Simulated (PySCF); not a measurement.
Gas-phase reaction: Zn(OH)2 = Zn + 2 OH

Energies from PySCF, thermal terms from the rigid-rotor harmonic-oscillator model, ideal gas at 1 bar. † marks an energy on the PBE0/def2-TZVP geometry and frequencies. MP2 and CCSD(T) freeze the core. Open shells (unrestricted): OH (multiplicity 2, electronic degeneracy 4); the rest are closed-shell singlets. Spin-orbit splitting is ignored; it lowers the true energy and changes the entropy of OH. B3LYP is the form with VWN-RPA correlation. Zn: all electrons, no relativistic terms. No R ln 2 is added for the mirror-image form of Zn(OH)2. Zn(OH)2: computed as isolated molecules; such fragments, hydroxides, amides, oligomers or adducts are transient or little studied in the gas. MP2 isn't extrapolated to the basis-set limit; its ΔH°(298 K) is 604.1 kJ in def2-SVP and 649.9 kJ in def2-TZVPP. CCSD(T) isn't extrapolated to the basis-set limit; its ΔH°(298 K) is 529.4 kJ in def2-SVP and 576.2 kJ in def2-TZVPP. The harmonic model lacks anharmonicity and excited electronic states, which grow with temperature; levels with a mode under 35 cm⁻¹ are left out.

ΔH° and ΔS° at 298 K: B3LYP/def2-TZVP† 542 kJ, 243 J/K; CCSD(T)/def2-SVP† 529 kJ, 243 J/K; CCSD(T)/def2-TZVPP† 576 kJ, 243 J/K; MP2/def2-SVP† 604 kJ, 243 J/K; PBE/def2-TZVP† 596 kJ, 243 J/K.

### Question
With the heat capacities included, give log10 K (1 bar) at 1200, 1400, 1600, 1800, 2000 K from B3LYP/def2-TZVP†, CCSD(T)/def2-SVP†, CCSD(T)/def2-TZVPP†, MP2/def2-SVP†, PBE/def2-TZVP†.

### Answer
```
T (K)  B3LYP/def2-TZVP†  CCSD(T)/def2-SVP†  CCSD(T)/def2-TZVPP†  MP2/def2-SVP†  PBE/def2-TZVP†
-----  ----------------  -----------------  -------------------  -------------  --------------
1200              -10.9              -10.4                -12.4          -13.6           -13.3
1400               -7.6               -7.1                 -8.9           -9.9            -9.6
1600               -5.1               -4.7                 -6.2           -7.1            -6.9
1800               -3.2               -2.8                 -4.2           -5.0            -4.7
2000               -1.6               -1.3                 -2.5           -3.2            -3.0
```
